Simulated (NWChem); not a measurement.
|  | SMILES | formula | geometry optimised at |
|---|---|---|---|
| A | [SiH2](C)/C=C\F | C3H7FSi | PBE0/def2-SVP |
| B | C=C(F)C(=C)F | C4H4F2 | B3LYP/6-31G* (spherical d) |
| C | C(/F)(Cl)=C/C | C3H4ClF | B3LYP/6-31G* (spherical d) |
| D | CO[Si]Br | CH3BrOSi, singlet | PBE-D3(BJ)/def2-SVP |

Problem. Rank by dipole moment, lowest first, as NWChem gives it at PBE/STO-3G. Flexible species stand in one conformer each, which need not be the lowest.

Solution. B (0.00 D), A (0.40 D), C (1.79 D), D (2.17 D)
